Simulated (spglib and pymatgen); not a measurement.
Space group F-43m (No. 216); a = b = c = 6.9755 Å, α = β = γ = 90.00°

```json
[
 {"atom": "Ho", "site": "4c", "symmetry": "-43m", "x": "0.2500", "y": "0.2500", "z": "0.2500"},
 {"atom": "Cu", "site": "16e", "symmetry": ".3m", "x": "0.6258", "y": "0.6258", "z": "0.6258"},
 {"atom": "Pd", "site": "4a", "symmetry": "-43m", "x": "0.0000", "y": "0.0000", "z": "0.0000"}
]
```

**Question.** How many optical modes are there at Γ, of which symmetry, and which show in IR and Raman spectra?

**Answer.** Point group -43m, 6 atoms in the primitive cell, 18 modes. Γ = A1 + E + T1 + 4T2. Acoustic: T2. IR active: 3T2. Raman active: A1 + E + 3T2. Silent: T1. (Labels as in phonopy's character tables, standard setting.)

**Question.** State what symmetry allows for the dielectric, piezoelectric and elastic tensors.

**Answer.** 
| Property | Value |
|---|---|
| Point group | -43m |
| Centre of inversion | no |
| Chiral (Sohncke) group | no |
| Spontaneous polarisation | forbidden |
| Dielectric tensor | 1 independent; non-zero ε11, ε22, ε33 |
| Piezoelectric tensor | 1 independent; non-zero d14, d25, d36 |
| Elastic tensor | 3 independent; non-zero C11, C12, C13, C22, C23, C33, C44, C55, C66 |

(Cartesian frame: a along x, b in the xy plane; Voigt indices.)

Coordinates from mp-1025134 of the Materials Project (computed, not measured). (spglib and pymatgen; tolerance 0.01 Å.)
